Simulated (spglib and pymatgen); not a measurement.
## YbBrO: one structure

```cif
data_Br2O2Yb2
_chemical_formula_sum 'Yb2 Br2 O2'
_space_group_name_H-M_alt 'P4/nmm :1'
_space_group_IT_number 129
_space_group_name_Hall 'P 4ab 2ab -1ab'
_cell_length_a 3.68355
_cell_length_b 3.68355
_cell_length_c 9.13478
_cell_angle_alpha 90.000
_cell_angle_beta 90.000
_cell_angle_gamma 90.000
loop_
_space_group_symop_operation_xyz
  'x, y, z'
  '-y+1/2, x+1/2, z'
  '-x, -y, z'
  'y+1/2, -x+1/2, z'
  'x+1/2, -y+1/2, -z'
  '-y, -x, -z'
  '-x+1/2, y+1/2, -z'
  'y, x, -z'
  '-x+1/2, -y+1/2, -z'
  'y, -x, -z'
  'x+1/2, y+1/2, -z'
  '-y, x, -z'
  '-x, y, z'
  'y+1/2, x+1/2, z'
  'x, -y, z'
  '-y+1/2, -x+1/2, z'
loop_
_atom_site_label
_atom_site_type_symbol
_atom_site_symmetry_multiplicity
_atom_site_Wyckoff_symbol
_atom_site_fract_x
_atom_site_fract_y
_atom_site_fract_z
_atom_site_occupancy
Yb1 Yb 2 c 0.50000 0.00000 0.14591 1
Br1 Br 2 c 0.00000 0.50000 0.33206 1
O1 O 2 a 0.00000 0.00000 0.00000 1
```

Task: Compute the powder pattern for Fe Kα radiation (λ = 1.93735 Å).

Result: Simulated powder pattern, Fe Kα, λ = 1.93735 Å (kinematic, ideal powder, no thermal factors, no anomalous dispersion; the 30 strongest lines at most, above 1 %, up to 2θ = 90°):

```tsv
2θ (°)	d (Å)	I/Imax (%)	hkl
12.17	9.135	45	(001)
24.49	4.567	6.9	(002)
32.94	3.416	12	(101)
37.10	3.045	1.9	(003)
39.49	2.867	100	(102)
43.67	2.605	38	(110)
45.50	2.505	2.9	(111)
48.76	2.347	4.7	(103)
50.20	2.284	6.9	(004)
50.70	2.263	9.4	(112)
58.60	1.979	5.5	(113)
59.88	1.941	14	(104)
63.46	1.842	17	(200)
64.90	1.805	2.9	(201)
68.68	1.717	16	(114)
69.10	1.708	2.0	(202)
72.58	1.637	3.7	(105)
73.38	1.621	3.1	(211)
75.86	1.576	1.4	(203)
77.38	1.550	31	(212)
79.03	1.522	3.1	(006)
80.73	1.496	1.5	(115)
83.91	1.449	2.2	(213)
85.01	1.434	7.1	(204)
87.02	1.407	3.1	(106)
```

Structure: Materials Project mp-601693, relaxed with DFT. By spglib and pymatgen, symprec 0.01 Å.
